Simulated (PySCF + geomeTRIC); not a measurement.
A geometry relaxed with TPSSh-D3(BJ)/def2-TZVP (PySCF + geomeTRIC), charge 1, multiplicity 1:

```xyz
10

H     -1.1387    -0.6037    -1.4965
H     -2.2150    -0.5540    -0.0612
O     -0.0595    -0.6839     1.4362
H      1.6394    -0.2677     1.5007
H      1.4776     0.8755    -1.0619
C      1.2154     0.3754    -0.1291
O      2.1080     0.2174     0.7189
H     -1.5444     0.9482    -0.7785
C     -0.1651    -0.1997     0.3314
C     -1.3487    -0.1053    -0.5416
```

### Question
Write the SMILES of this molecule.

### Answer
`[H]/[O+]=C\C(C)=O`
